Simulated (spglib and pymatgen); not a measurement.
Space group Imma (No. 74); a = 7.356 Å, b = 7.452 Å, c = 10.368 Å, α = 90.00°, β = 90.00°, γ = 90.00°

| atom | site | symmetry | x | y | z |
|---|---|---|---|---|---|
| Li | 4e | mm2 | 0.0000 | 0.2500 | 0.1360 |
| Li | 4d | .2/m. | 0.2500 | 0.2500 | 0.7500 |
| Mn | 4b | 2/m.. | 0.0000 | 0.0000 | 0.5000 |
| Cl | 8i | .m. | 0.2386 | 0.2500 | 0.5025 |
| Cl | 8h | m.. | 0.0000 | 0.0144 | 0.7402 |

### Question
Expand the sites to the full conventional cell.

### Answer
28 atoms, in fractional coordinates:

```csv
atom,x,y,z
Li,0.0000,0.2500,0.1360
Li,0.0000,0.7500,0.8640
Li,0.5000,0.2500,0.3640
Li,0.5000,0.7500,0.6360
Li,0.2500,0.2500,0.7500
Li,0.2500,0.7500,0.2500
Li,0.7500,0.2500,0.7500
Li,0.7500,0.7500,0.2500
Mn,0.0000,0.0000,0.5000
Mn,0.0000,0.5000,0.5000
Mn,0.5000,0.0000,0.0000
Mn,0.5000,0.5000,0.0000
Cl,0.2386,0.2500,0.5025
Cl,0.2386,0.7500,0.4975
Cl,0.2614,0.2500,0.9975
Cl,0.2614,0.7500,0.0025
Cl,0.7386,0.2500,0.9975
Cl,0.7386,0.7500,0.0025
Cl,0.7614,0.2500,0.5025
Cl,0.7614,0.7500,0.4975
Cl,0.0000,0.0144,0.7402
Cl,0.0000,0.4856,0.7402
Cl,0.0000,0.5144,0.2598
Cl,0.0000,0.9856,0.2598
Cl,0.5000,0.0144,0.7598
Cl,0.5000,0.4856,0.7598
Cl,0.5000,0.5144,0.2402
Cl,0.5000,0.9856,0.2402
```

Structure: Materials Project mp-34148, relaxed with DFT. Worked out with spglib and pymatgen to 0.01 Å.
